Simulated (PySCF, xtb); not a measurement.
CH8OSi2, SMILES [SiH2](O)C[SiH3].

xtb with GFN2-xTB at its own geometry gives an orbital gap of 5.75 eV and a dipole moment of 1.64 D.

Coordinates come from a r2SCAN-D4/def2-SVP optimisation. Other conformers were not sampled.

Task: What does PySCF with ωB97X/def2-TZVP give? (An estimate is asked for; the answer gives what the named calculation found.)

Result: gap 12.90 eV (levels -10.79 and 2.11 eV), dipole 1.82 D.
